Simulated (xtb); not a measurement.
HCl2Ge, charge +1, singlet, geometry from GFN2-xTB (a state made from the parent by changing its charge). Base run: GFN2-xTB (xtb).

Input for xtb:
```
$ xtb mol.xyz --gfn 2 --chrg 1 --json

# file mol.xyz
4

Cl    -0.52926853    -1.75353596     0.00950128
Ge     0.51023595     0.00349385     0.01673165
Cl    -0.55166456     1.74622465    -0.03833428
H      2.04831220     0.01248926    -0.04525172
```

The base run was repeated with changes; each row names its change, and settings that it needs were set with it.

```
change          ΔE vs base (kJ/mol)  HOMO-LUMO gap (eV)  G_solv (kcal/mol)  SCF cycles
--------------  -------------------  ------------------  -----------------  ----------
base                           0.00                4.42                  -          17
acc = 1000                     0.00                4.42                  -          13
alpb = dmf                   -207.2                4.49             -50.65          17
alpb = benzene               -191.5                4.46             -46.04          17
etemp = 10000                 -56.4                4.63                  -          16
```

ALPB and GBSA are two models with their own fitted parameters for each solvent, which aren't always the measured dielectric constant.
